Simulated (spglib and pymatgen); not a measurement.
An unreduced description of a crystal follows.

```
RbAsF6
1.0
   -3.71746    -2.14628     4.95176
    3.71746     2.14628     2.47588
    0.00000     4.29255    -2.47588
As F Rb
1 6 1
Direct
  0.58168   0.11995   0.75911
  0.86967   0.04253   0.84671
  0.38129   0.83196   0.48130
  0.50426   0.32034   0.39370
  0.78207   0.40794   0.03692
  0.65910   0.91956   0.12452
  0.29369   0.19737   0.67151
  0.08168   0.61995   0.75911
```

**Question.** What is the symmetry of this crystal? Give space group, standard cell and sites.

**Answer.** Trigonal, point group -3, Pearson symbol hR8; the primitive cell holds 8 atoms. Sites, in one of the equivalent choices of origin:

Space group R-3, hexagonal axes (No. 148); a = 7.435 Å, b = 7.435 Å, c = 7.428 Å, α = 90.00°, β = 90.00°, γ = 120.00°

| atom | site | symmetry | x | y | z |
|---|---|---|---|---|---|
| Rb | 3b | -3. | 0.0000 | 0.0000 | 0.5000 |
| As | 3a | -3. | 0.0000 | 0.0000 | 0.0000 |
| F | 18f | 1 | 0.1510 | 0.2144 | 0.1370 |

The structure is the DFT-relaxed one (GGA, GGA+U or r2SCAN) of Materials Project entry mp-9819. By spglib and pymatgen, symprec 0.01 Å.
